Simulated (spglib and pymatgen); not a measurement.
# ScAg$_{2}$: one structure

```cif
data_Ag4Sc2
_chemical_formula_sum 'Sc2 Ag4'
_space_group_name_H-M_alt 'I4/mmm'
_space_group_IT_number 139
_space_group_name_Hall '-I 4 2'
_cell_length_a 3.53826
_cell_length_b 3.53826
_cell_length_c 8.92642
_cell_angle_alpha 90.000
_cell_angle_beta 90.000
_cell_angle_gamma 90.000
loop_
_atom_site_label
_atom_site_type_symbol
_atom_site_symmetry_multiplicity
_atom_site_Wyckoff_symbol
_atom_site_fract_x
_atom_site_fract_y
_atom_site_fract_z
_atom_site_occupancy
Sc1 Sc 2 a 0.00000 0.00000 0.00000 1
Ag1 Ag 4 e 0.00000 0.00000 0.33336 1
```

Problem. Compute the powder pattern for neutron radiation (λ = 1.5401 Å).

Solution. Simulated powder pattern, neutron, λ = 1.5401 Å (kinematic, ideal powder, no thermal factors, coherent scattering alone; the 30 strongest lines at most, above 1 %, up to 2θ = 90°):

| 2θ (°) | d (Å) | I/Imax (%) | hkl |
|---|---|---|---|
| 19.87 | 4.463 | 6.4 | (002) |
| 27.08 | 3.289 | 14 | (101) |
| 35.85 | 2.502 | 60 | (110) |
| 39.53 | 2.277 | 100 | (103) |
| 40.37 | 2.232 | 1.7 | (004) |
| 41.32 | 2.182 | 6.4 | (112) |
| 51.61 | 1.769 | 32 | (200) |
| 55.08 | 1.665 | 3.9 | (114) |
| 55.84 | 1.645 | 3.9 | (202) |
| 57.78 | 1.594 | 3.7 | (105) |
| 59.24 | 1.558 | 7.1 | (211) |
| 62.34 | 1.488 | 12 | (006) |
| 66.90 | 1.397 | 85 | (213) |
| 67.48 | 1.386 | 2.9 | (204) |
| 74.05 | 1.279 | 37 | (116) |
| 75.99 | 1.251 | 18 | (220) |
| 79.48 | 1.205 | 2.4 | (222) |
| 79.87 | 1.200 | 2.4 | (107) |
| 81.13 | 1.184 | 4.7 | (215) |
| 82.38 | 1.169 | 2.3 | (301) |
| 85.11 | 1.139 | 32 | (206) |
| 86.98 | 1.119 | 31 | (310) |
| 89.23 | 1.096 | 31 | (303) |
| 89.77 | 1.091 | 2.1 | (224) |

Structure: Materials Project mp-1018128, relaxed with DFT. By spglib and pymatgen, symprec 0.01 Å.
